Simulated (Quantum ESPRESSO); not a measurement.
# Input and output of a self-consistent single point for BP (R3m, 2 atoms in the cell) (Quantum ESPRESSO)

Method of the run: PBE, SSSP 1.1.2 efficiency (PBE) pseudopotentials (plane waves; Quantum ESPRESSO).

This input was run:

```fortran
&control
   calculation = 'scf'
   prefix = 'scf'
   outdir = './out'
   pseudo_dir = './'
   verbosity = 'high'
   tprnfor = .true.
   tstress = .true.
/
&system
   ibrav = 5
   A = 3.2263161105
   cosAB = 0.500000000000
   nat = 2
   ntyp = 2
   ecutwfc = 40
   ecutrho = 320
   occupations = 'smearing'
   smearing = 'fermi-dirac'
   degauss = 0.0036749
/
&electrons
   conv_thr = 1.0d-10
   mixing_beta = 0.4
/
ATOMIC_SPECIES
B     10.8100  b_pbe_v1.4.uspp.F.UPF
P     30.9738  P.pbe-n-rrkjus_psl.1.0.0.UPF
ATOMIC_POSITIONS crystal
B     0.0063270000    0.0063270000    0.0063270000
P     0.2500000000    0.2500000000    0.2500000000
K_POINTS automatic
5 5 5  0 0 0
```

Output (repeated stretches shortened):

```
     G-vector sticks info
     --------------------
     sticks:   dense  smooth     PW     G-vecs:    dense   smooth      PW
     Sum         823     421    139                15473     5577    1067

     bravais-lattice index     =            5
     lattice parameter (alat)  =       6.0969  a.u.
     unit-cell volume          =     160.2516 (a.u.)^3
     number of atoms/cell      =            2
     number of atomic types    =            2
     number of electrons       =         8.00
     number of Kohn-Sham states=            8
     kinetic-energy cutoff     =      40.0000  Ry
     charge density cutoff     =     320.0000  Ry
     scf convergence threshold =      1.0E-10
     mixing beta               =       0.4000
     number of iterations used =            8  plain     mixing
     Exchange-correlation= PBE
                           (   1   4   3   4   0   0   0)

     crystal axes: (cart. coord. in units of alat)
               a(1) = (   0.500000  -0.288675   0.816497 )
               a(2) = (   0.000000   0.577350   0.816497 )
               a(3) = (  -0.500000  -0.288675   0.816497 )

     reciprocal axes: (cart. coord. in units 2 pi/alat)
               b(1) = (  1.000000 -0.577350  0.408248 )
               b(2) = (  0.000000  1.154701  0.408248 )
               b(3) = ( -1.000000 -0.577350  0.408248 )

     ./b_pbe_v1.4.uspp.F.UPF
     Pseudo is Ultrasoft + core correction, Zval =  3.0
     Using radial grid of  781 points,  4 beta functions with:
     Q(r) pseudized with  8 coefficients,  rinner =    1.100   1.100   1.100

     ./P.pbe-n-rrkjus_psl.1.0.0.UPF
     Pseudo is Ultrasoft + core correction, Zval =  5.0
     Using radial grid of 1147 points,  6 beta functions with:
     Q(r) pseudized with 0 coefficients

     atomic species   valence    mass     pseudopotential
     B                 3.00    10.81000     B ( 1.00)
     P                 5.00    30.97380     P ( 1.00)

      6 Sym. Ops. (no inversion) found

     point group C_3v (3m)
     there are  3 classes
   Cartesian axes

     site n.     atom                  positions (alat units)
         1        B      tau(   1) = (   0.0000000  -0.0000000   0.0154979  )
         2        P      tau(   2) = (   0.0000000  -0.0000000   0.6123724  )

   Crystallographic axes

     site n.     atom                  positions (cryst. coord.)
         1        B      tau(   1) = (  0.0063270  0.0063270  0.0063270  )
         2        P      tau(   2) = (  0.2500000  0.2500000  0.2500000  )

     number of k points=    19  Fermi-Dirac smearing, width (Ry)=  0.0037
                       cart. coord. in units 2pi/alat
        k(    1) = (   0.0000000   0.0000000   0.0000000), wk =   0.0160000
        k(    2) = (  -0.2000000  -0.1154701   0.0816497), wk =   0.0960000
        k(    3) = (  -0.4000000  -0.2309401   0.1632993), wk =   0.0960000
   [... 16 lines left out ...]

     Dense  grid:    15473 G-vectors     FFT dimensions: (  36,  36,  36)

     Smooth grid:     5577 G-vectors     FFT dimensions: (  25,  25,  25)

     Initial potential from superposition of free atoms

     starting charge       7.9996, renormalised to       8.0000

     Self-consistent Calculation

     iteration #  1     ecut=    40.00 Ry     beta= 0.40
     Davidson diagonalization with overlap

---- Real-time Memory Report at c_bands before calling an iterative solver
            94 MiB given to the printing process from OS
            20 MiB allocation reported by mallinfo(arena+hblkhd)
------------------
     ethr =  1.00E-02,  avg # of iterations =  4.4

     total energy              =     -20.48202253 Ry
     estimated scf accuracy    <       0.15554945 Ry

     iteration #  2     ecut=    40.00 Ry     beta= 0.40
     Davidson diagonalization with overlap

---- Real-time Memory Report at c_bands before calling an iterative solver
           106 MiB given to the printing process from OS
            33 MiB allocation reported by mallinfo(arena+hblkhd)
------------------
     ethr =  1.94E-03,  avg # of iterations =  1.0

     total energy              =     -20.49417034 Ry
     estimated scf accuracy    <       0.01765290 Ry

     iteration #  3     ecut=    40.00 Ry     beta= 0.40
     Davidson diagonalization with overlap

---- Real-time Memory Report at c_bands before calling an iterative solver
           107 MiB given to the printing process from OS
            33 MiB allocation reported by mallinfo(arena+hblkhd)
------------------
     ethr =  2.21E-04,  avg # of iterations =  2.1

     total energy              =     -20.49424325 Ry
     estimated scf accuracy    <       0.00319989 Ry

   [... 6 blocks of this kind left out ...]

     iteration # 10     ecut=    40.00 Ry     beta= 0.40
     Davidson diagonalization with overlap

---- Real-time Memory Report at c_bands before calling an iterative solver
           108 MiB given to the printing process from OS
            34 MiB allocation reported by mallinfo(arena+hblkhd)
------------------
     ethr =  4.96E-12,  avg # of iterations =  1.1

     total energy              =     -20.49449108 Ry
     estimated scf accuracy    <          1.3E-10 Ry

     iteration # 11     ecut=    40.00 Ry     beta= 0.40
     Davidson diagonalization with overlap

---- Real-time Memory Report at c_bands before calling an iterative solver
           108 MiB given to the printing process from OS
            34 MiB allocation reported by mallinfo(arena+hblkhd)
------------------
     ethr =  1.59E-12,  avg # of iterations =  1.6

     End of self-consistent calculation

          k = 0.0000 0.0000 0.0000 (   701 PWs)   bands (ev):

    -6.2973   8.5818   9.2469   9.2469  12.2364  12.2364  12.6974  16.1515

     occupation numbers
     1.0000   1.0000   0.9999   0.9999   0.0000   0.0000   0.0000   0.0000

          k =-0.2000-0.1155 0.0816 (   685 PWs)   bands (ev):

    -5.5948   5.4665   7.9033   8.3830  12.9266  13.2675  13.7639  17.9104

     occupation numbers
     1.0000   1.0000   1.0000   1.0000   0.0000   0.0000   0.0000   0.0000

   [... 17 blocks of this kind left out ...]

     the Fermi energy is     9.7295 ev

!    total energy              =     -20.49449108 Ry
     estimated scf accuracy    <          7.8E-12 Ry
     smearing contrib. (-TS)   =      -0.00000017 Ry
     internal energy E=F+TS    =     -20.49449092 Ry

     The total energy is F=E-TS. E is the sum of the following terms:
     one-electron contribution =       6.50489394 Ry
     hartree contribution      =       1.28561547 Ry
     xc contribution           =      -7.41912738 Ry
     ewald contribution        =     -20.86587295 Ry

     convergence has been achieved in  11 iterations

     Forces acting on atoms (cartesian axes, Ry/au):

     atom    1 type  1   force =     0.00000000    0.00000000   -0.03962710
     atom    2 type  2   force =     0.00000000    0.00000000    0.03962710

     Total force =     0.056041     Total SCF correction =     0.000000

          total   stress  (Ry/bohr**3)                   (kbar)     P=       -8.91
  -0.00015789   0.00000000   0.00000000          -23.23        0.00        0.00
   0.00000000  -0.00015789  -0.00000000            0.00      -23.23       -0.00
   0.00000000  -0.00000000   0.00013399            0.00       -0.00       19.71

   JOB DONE.
```

The run converged in 11 iterations.

The starting cell has typed, rounded lattice constants, without a prior relaxation at this level. Its lattice was rescaled by up to half a per cent. One atom was moved a little off its site on purpose. Forces in this geometry exceed 1 eV/Å.
